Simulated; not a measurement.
# Sc2NO2 MXene monolayer in a perpendicular field

Aim: how the Sc2NO2 MXene monolayer screens a field along its normal, and what the field does to its bands. A positive field points along +c.

Calculated with an electronic-structure code; plane-wave DFT, PBE-D3(BJ), built-in PAW.

This is a report of a sequence of runs, with most program output left out.

## 1. Set-up

The cell holds 5 atoms: 2 O, 2 Sc and 1 N. Its edges and angles: a = 3.155 Å, b = 3.155 Å, c = 40.822 Å, α = 90.0°, β = 90.0°, γ = 120.0°. Vacuum lies along c.

## 2. Relaxation

The starting cell is a guess, so the in-plane lattice and the atoms are relaxed first, with the slab cut off from its images along the normal.

File input.yaml:

```yaml
crystal:
  lattice:
    - [3.15458, 0.0, 0.0]
    - [-1.57729, 2.7319464183, 0.0]
    - [0.0, 0.0, 40.8216887729]
  atoms:
    - { symbol: O, position: [0.3333333333, 0.6666666667, 0.4397172322] }
    - { symbol: Sc, position: [0.6666666667, 0.3333333333, 0.4695085319], spin: 1.0 }
    - { symbol: "N", position: [0.0, 0.0, 0.5] }
    - { symbol: Sc, position: [0.3333333333, 0.6666666667, 0.5304914681], spin: 1.0 }
    - { symbol: O, position: [0.6666666667, 0.3333333333, 0.5602827678] }
  periodic: [true, true, false]
magnetization:
  spin_polarized: true
kpoints:
  mp_grid: { grid: [12, 12, 1] }
hamiltonian:
  xc: pbe
  dispersion: d3bj
scf:
  occupations: { method: fermi_dirac, width: 0.05 }
  convergence: { dr2_threshold: 1.0e-09 }
relax:
  f_tol: 0.004
  max_steps: 90
  cell: {}
output:
  write_potential: true
  write_density: true
  volumetric_format: npy
```

On the command line:

```bash
$ dft run input.yaml --threads 2 --pin off --max-ram 3072MiB --backend cpu --events-out ev --progress --plain --runs-dir out
```

It took 1.8 min on 2 threads of Intel Xeon Platinum 8488C (Sapphire Rapids), shared host; peak memory 0.84 GiB.

Relaxation path:

| step | energy less that of the first step (eV) | largest force component (eV/Å) | volume (Å³) |
| --- | --- | --- | --- |
| 1 | 0.0000 | 4.6025 | 351.81 |
| 2 | -1.4562 | 1.2671 | 365.09 |
| 3 | -1.5653 | 0.2329 | 365.60 |
| 4 | -1.5725 | 0.0341 | 366.69 |
| 5 | -1.5724 | 0.0083 | 367.82 |
| 6 | -1.5725 | 0.0000 | 367.60 |
| 7* | -1.5847 | 0.0011 | 367.60 |
| 8 | -1.5844 | 0.0024 | 368.28 |
| 9* | -1.5848 | 0.0023 | 368.28 |

Relaxation steps marked * repeat the geometry before them on a plane-wave basis chosen anew for their cell, so energy and pressure can jump there.

Forces are held to the 12 operations that the run works with; a distortion that breaks them can't arise in this run.

| cell as run | before | after | change |
| --- | --- | --- | --- |
| a (Å) | 3.155 | 3.228 | +2.3 % |
| b (Å) | 3.155 | 3.228 | +2.3 % |

The atoms that moved most (Å, along periodic axes as changes of fractional coordinates times the final cell, across vacuum about the mean position):

| atom | dx | dy | dz | length |
| --- | --- | --- | --- | --- |
| O5 | 0.000 | 0.000 | -0.258 | 0.258 |
| O1 | 0.000 | 0.000 | 0.258 | 0.258 |
| Sc2 | 0.000 | 0.000 | -0.166 | 0.166 |
| Sc4 | 0.000 | 0.000 | 0.166 | 0.166 |

The relaxed structure:

```cif
data_structure
_symmetry_space_group_name_H-M 'P 1'
_symmetry_Int_Tables_number 1
_cell_length_a 3.2276
_cell_length_b 3.2276
_cell_length_c 40.8217
_cell_angle_alpha 90.000
_cell_angle_beta 90.000
_cell_angle_gamma 120.000
_cell_volume 368.28
loop_
_atom_site_label
_atom_site_type_symbol
_atom_site_fract_x
_atom_site_fract_y
_atom_site_fract_z
_atom_site_occupancy
O1 O 0.33333 0.66667 0.44604 1
Sc2 Sc 0.66667 0.33333 0.46544 1
N3 N 0.00000 0.00000 0.50000 1
Sc4 Sc 0.33333 0.66667 0.53456 1
O5 O 0.66667 0.33333 0.55396 1
```

This step gave:

```yaml
energy_at_zero_smearing: -5798.2444 eV
```

The lattice constant a goes from 3.155 to 3.228 Å.

## 3. Atoms held, field 0

A sawtooth potential applies the field, turning back in the middle of the vacuum. With the dipole correction the typed value is the field outside the slab. The induced dipole is small, so the SCF threshold is tight.

The cell differs from the one that the last finished run ended in (c 40.822 → 22.406 Å).

File input.yaml:

```yaml
crystal:
  lattice:
    - [3.2276002376, 0.0, 0.0]
    - [-1.6138001188, 2.795183799, 0.0]
    - [0.0, 0.0, 22.4055281152]
  atoms:
    - { symbol: O, position: [0.3333333333, 0.6666666667, 0.4016865817] }
    - { symbol: Sc, position: [0.6666666667, 0.3333333333, 0.4370347773] }
    - { symbol: "N", position: [0.0, 0.0, 0.5] }
    - { symbol: Sc, position: [0.3333333333, 0.6666666667, 0.5629652227] }
    - { symbol: O, position: [0.6666666667, 0.3333333333, 0.5983134183] }
kpoints:
  mp_grid: { grid: [18, 18, 1] }
  band_path:
    path: [[0, 0, 0], [0.5, 0, 0], [0.33333333, 0.33333333, 0], [0, 0, 0]]
    npoints: 16
hamiltonian:
  xc: pbe
  dispersion: d3bj
scf:
  occupations: { method: fermi_dirac, width: 0.02585 }
  convergence: { dr2_threshold: 1.0e-10 }
efield:
  axis: 3
  dipole_correction: true
  ramp_position: 0.97
  ramp_width: 0.06
  amplitude: 0
output:
  dos: { projected: true, e_range: [-6, 5] }
  write_potential: true
  write_density: true
  volumetric_format: npy
  elf: true
```

Run time: 12 s. Hardware: 2 threads; peak memory 0.56 GiB.

This step gave:

* energy at zero smearing: -5798.2438 eV
* work function, upper face: 7.311 eV
* dipole along the normal: -9.96e-9 e·Å

Running mean over a fixed 2.5 Å (it still follows the layers) of the planar mean; the ramp of the sawtooth is left out. The electron's electrostatic potential energy less the Fermi level by z:

| z (Å) | electron's electrostatic potential energy less the Fermi level (eV) |
| --- | --- |
| 2.99 | 7.31 |
| 3.44 | 7.31 |
| 3.88 | 7.31 |
| 4.33 | 7.31 |
| 4.78 | 7.31 |
| 5.23 | 7.31 |
| 5.68 | 7.31 |
| 6.12 | 7.30 |
| 6.57 | 7.26 |
| 7.02 | 7.08 |
| 7.47 | 6.08 |
| 7.92 | 3.72 |
| 8.36 | 0.523 |
| 8.81 | -2.71 |
| 9.26 | -4.88 |
| 9.71 | -6.30 |
| 10.16 | -6.92 |
| 10.61 | -5.95 |
| 11.05 | -4.88 |
| 11.35 | -4.88 |
| 11.80 | -5.95 |
| 12.25 | -6.92 |
| 12.70 | -6.30 |
| 13.14 | -4.88 |
| 13.59 | -2.71 |
| 14.04 | 0.523 |
| 14.49 | 3.72 |
| 14.94 | 6.08 |
| 15.39 | 7.08 |
| 15.83 | 7.26 |
| 16.28 | 7.30 |
| 16.73 | 7.31 |
| 17.18 | 7.31 |
| 17.63 | 7.31 |
| 18.07 | 7.31 |
| 18.52 | 7.31 |
| 18.97 | 7.31 |
| 19.42 | 7.31 |

The density of states has structure finer than the step of the table below, so its rows give means over 0.25 eV, whole bins alone (the curve runs from -6 to 1.99 eV). Peaks (eV: height): -3.130: 12.1, -2.580: 13.6, -2.500: 12.0, -2.360: 15.4, -1.840: 16.1, -0.600: 14.8, -0.460: 20.8.

Density of states against energy, zero at the Fermi level; means over each step:

| energy (eV) | density of states (states/eV a cell) |
| --- | --- |
| -4.00 | 0 |
| -3.75 | 0.00619 |
| -3.50 | 1.13 |
| -3.25 | 3.26 |
| -3.00 | 3.77 |
| -2.75 | 3.05 |
| -2.50 | 8.88 |
| -2.25 | 7.40 |
| -2.00 | 7.66 |
| -1.75 | 9.36 |
| -1.50 | 3.87 |
| -1.25 | 0.471 |
| -1.00 | 1.73 |
| -0.75 | 4.89 |
| -0.50 | 9.42 |
| -0.25 | 2.87 |
| 0.00 | 2.42 |
| 0.25 | 1.90 |
| 0.50 | 0.496 |
| 0.75 | 0 |

Projected DOS per atom over height of the atomic layer and energy from the Fermi level. Layers: O Sc N Sc O from below.

Ten even steps from '0' (0.00 states/eV) to '9' (3.35 states/eV), each cell a mean:
```
00000
00000
00000
00000
00200
10401
20902
41614
00100
30003
92229
62326
72327
10201
11211
00000
00000
00000
00000
00000
00000
00000
```
Columns: height of the atomic layer (Å) from 9 to 13.4 (not evenly spaced); rows upwards: energy from the Fermi level (eV) from -5.96 to 1.96.

Electronic bands along the path, in eV, zero at the Fermi level:

| point | band 17 | band 18 | band 19 | band 20 | band 21 | band 22 | band 23 | band 24 |
| --- | --- | --- | --- | --- | --- | --- | --- | --- |
| Γ | -1.92 | -0.05 | 0.59 | 0.59 | 4.60 | 4.60 | 4.78 | 5.41 |
| halfway | -1.73 | -0.81 | -0.11 | 0.11 | 4.22 | 5.16 | 5.34 | 5.69 |
| M | -1.34 | -0.91 | -0.47 | -0.46 | 4.22 | 5.48 | 5.70 | 5.71 |
| halfway | -1.62 | -0.98 | -0.61 | -0.47 | 4.47 | 5.34 | 5.36 | 5.52 |
| K | -1.59 | -1.39 | -0.57 | -0.57 | 4.55 | 5.18 | 5.18 | 5.46 |
| halfway | -1.85 | -0.74 | -0.39 | 0.02 | 4.30 | 5.17 | 5.52 | 5.72 |
| Γ | -1.92 | -0.05 | 0.59 | 0.59 | 4.60 | 4.60 | 4.78 | 5.41 |

Electrostatic potential energy in the ca plane at fractional y = 0.333, with atoms of Sc and O within 0.2 Å of it. With pseudopotentials it is smooth inside the atoms' cores, unlike the true potential.

Ten even steps from '0' (-41 eV) to '9' (5 eV), each cell a mean:
```
99999999999999999875346899888778999999999999
99999999999999999740004789997203899999999999
99999999999999998730002689996000799999999999
99999999999999999851014789987314999999999999
99999999999999999875457899888778999999999999
99999999999999999988888888876789999999999999
99999999999999999998889888766689999999999999
99999999999999999988788888876789999999999999
```
Columns run along c (16.0 Å, from fractional 0.11 to 0.83 of the cell; values clipped at the 3rd and 97th percentile), rows up along a (3.2 Å). Atoms in or near the plane, at fractional coordinates: Sc at (0.44, 0.67), O at (0.60, 0.67).

ELF in the ca plane at fractional y = 0.333, with atoms of Sc and O within 0.2 Å of it. It is the smooth field of the valence electrons, not physical close to the nuclei.

Ten even steps from '0' (0.00) to '9' (0.81), each cell a mean:
```
00000000000000000011114552243113699752000000
00000000000000000000058686111138989973100000
00000000000000000000177267100148858974100000
00000000000000000000048785111137999973100000
00000000000000000012223441243112588742000000
00000000000000000135663112685212122210000000
00000000000000000136886214786223100000000000
00000000000000000125652112685211123210000000
```
Columns run along c (16.0 Å, from fractional 0.06 to 0.78 of the cell), rows up along a (3.2 Å). Atoms in or near the plane, at fractional coordinates: Sc at (0.44, 0.67), O at (0.60, 0.67).

Valence density in the ca plane at fractional y = 0.333, with atoms of Sc and O within 0.2 Å of it. It is the smooth field of the valence electrons, not physical close to the nuclei.

Values in e/Å³, 5 rows by 16 columns, each cell a mean:
```
0.0 0.0 0.0 0.0 0.0 0.0 0.0 0.2 2.2 0.5 0.1 0.6 1.3 0.1 0.0 0.0
0.0 0.0 0.0 0.0 0.0 0.0 0.0 0.5 6.2 1.2 0.1 1.7 4.4 0.1 0.0 0.0
0.0 0.0 0.0 0.0 0.0 0.0 0.0 0.2 2.4 0.5 0.1 0.7 1.4 0.1 0.0 0.0
0.0 0.0 0.0 0.0 0.0 0.0 0.0 0.3 0.3 0.3 0.3 0.3 0.1 0.0 0.0 0.0
0.0 0.0 0.0 0.0 0.0 0.0 0.0 0.3 0.2 0.3 0.3 0.3 0.1 0.0 0.0 0.0
```
Columns run along c (16.0 Å, from fractional 0.06 to 0.78 of the cell), rows up along a (3.2 Å). Atoms in or near the plane, at fractional coordinates: Sc at (0.44, 0.67), O at (0.60, 0.67).

The work function of the upper face is 7.31 eV.

## 4. Single point, field 0.1 V/Å

Edit input.yaml of step 3 so:

```diff
@@ -27,5 +27,4 @@
   ramp_width: 0.06
-  amplitude: 0
+  amplitude: 0.1
 output:
-  dos: { projected: true, e_range: [-6, 5] }
   write_potential: true
@@ -33,2 +32 @@
   volumetric_format: npy
-  elf: true
```

Wall time 13 s (2 threads); peak memory 0.55 GiB.

The dipole is 0.0273 e·Å.

## 5. Atoms held, field -0.1 V/Å

Edit input.yaml of step 4 so:

```diff
@@ -27,3 +27,3 @@
   ramp_width: 0.06
-  amplitude: 0.1
+  amplitude: -0.1
 output:
```

Elapsed: 13 s, on 2 threads; peak memory 0.55 GiB; 26 s of CPU time.

The dipole is -0.0273 e·Å.

## 6. Response, atoms held

This step: plane-wave DFT, PBE-D3(BJ), built-in PAW; response to a field along the normal, atoms held.

The dipoles give the slope, and the difference of two potentials shows where the field is screened.

Numbers from this step:

```yaml
equivalent_conductor_thickness_p_eps_0ae: 5.472 Å
distance_between_the_outer_atoms: 4.406 Å
```

Table of dipole of the cell by applied field:

| applied field (V/Å) | dipole of the cell (e·Å) |
| --- | --- |
| -0.1000 | -0.0273 |
| 0.0000 | 0 |
| 0.1000 | 0.0273 |

Local field over the applied field, running mean. From the potentials at -0.1 and 0.1 V/Å; running mean over 2.5 Å. The local field over applied field by z:

z (Å), local field over applied field and a bar:
```
     4.03      1.000 ##############################
     4.48      1.000 ##############################
     4.78      1.000 ##############################
     5.23      0.999 ##############################
     5.53      0.997 ##############################
     5.97      0.991 ##############################
     6.42      0.974 #############################
     6.72      0.949 ############################
     7.17      0.877 ##########################
     7.47      0.800 ########################
     7.92      0.660 ###################
     8.36      0.501 ##############
     8.66      0.395 ##########
     9.11      0.257 ######
     9.41      0.185 ####
     9.86      0.111 #
    10.31      0.077 
    10.61      0.070 
    11.05      0.078 
    11.35      0.078 
    11.80      0.070 
    12.10      0.077 
    12.55      0.111 #
    13.00      0.185 ####
    13.29      0.257 ######
    13.74      0.395 ##########
    14.04      0.501 ##############
    14.49      0.660 ###################
    14.94      0.800 ########################
    15.24      0.877 ##########################
    15.68      0.949 ############################
    15.98      0.974 #############################
    16.43      0.991 ##############################
    16.88      0.997 ##############################
    17.18      0.999 ##############################
    17.63      1.000 ##############################
    17.92      1.000 ##############################
    18.37      1.000 ##############################
```

The induced electron density oscillates, so the rows of the table below give means over windows of 0.5 Å about each position, cut where the curve ends. Its maxima inside the range that stand out by 2 % of the span (Å: e/Å³ per V/Å): 8.36: 0.00385, 9.26: 0.00191, 10.75: 6.8e-4, 12.40: 7.2e-4, 13.44: -0.00116. Its minima: 8.96: 0.00116, 10.01: -7.2e-4, 11.65: -6.8e-4, 13.14: -0.00191, 14.04: -0.00385.

Electrons, planar mean, per unit field. Table of induced electron density by z; means over each step:

| z (Å) | induced electron density (e/Å³ per V/Å) |
| --- | --- |
| 4.5 | 6.6e-7 |
| 5.0 | 2.7e-6 |
| 5.5 | 1.1e-5 |
| 6.0 | 4.0e-5 |
| 6.5 | 1.4e-4 |
| 7.0 | 4.6e-4 |
| 7.5 | 0.00128 |
| 8.0 | 0.00290 |
| 8.5 | 0.00328 |
| 9.0 | 0.00159 |
| 9.5 | 8.1e-4 |
| 10.0 | -5.5e-4 |
| 10.5 | 2.3e-4 |
| 11.0 | 3.8e-4 |
| 11.5 | -5.0e-4 |
| 12.0 | -4.5e-5 |
| 12.5 | 5.0e-4 |
| 13.0 | -0.00116 |
| 13.5 | -0.00168 |
| 14.0 | -0.00353 |
| 14.5 | -0.00257 |
| 15.0 | -0.00108 |
| 15.5 | -3.6e-4 |
| 16.0 | -1.1e-4 |
| 16.5 | -3.1e-5 |
| 17.0 | -8.1e-6 |
| 17.5 | -2.1e-6 |
| 18.0 | -5.1e-7 |

By hand: between -0.1 and 0.1 V/Å the dipole changes by 0.05457 e·Å, a slope of 0.2728 e·Å²/V. A perfect conductor of thickness t has p = ε₀AEt, so t = 180.95 × 0.2728 / 9.022 = 5.47 Å (e/ε₀ = 180.95 V·Å, A in Å²).

The induced dipole is that of a conductor 5.47 Å thick.

## 7. Summary of results

```json
{"gap without field": "none", "work function, upper face": "7.31 eV", "equivalent conductor thickness, atoms held": "5.47 Å"}
```

**Reading.** The induced dipole equals that of a perfect conductor 5.47 Å thick, while the outer atoms lie 4.41 Å apart. There is no gap over 0.03 eV, with or without the field. The first relaxation ran with spin and lost its moment, and the later runs have none; other magnetic states were not tried. The MXene's terminations sit over the metal atoms of its far layer; the site over carbon or nitrogen, which some compounds prefer, was not run.

[Logs are printed without paths, hosts, clocks, repeated set-up lines and the standing remarks that a program may print on its own settings, such as how far it seeks lower states.]

[Hosts, paths, dates, database ids (printed as entryN), source tags and the programs' standing remarks are cut or masked in the printed files.]

[Maps of the electrostatic potential energy from the program leave out the sawtooth potential of an applied field or a dipole correction, so their vacuum need not be flat; planar profiles and work functions include it.]

[The density of states shown here was stored with 400 of the rows of the run's finer table, so its peaks can read low, often by over a quarter, or be missed, and its means over a window can be off by a tenth or more.]
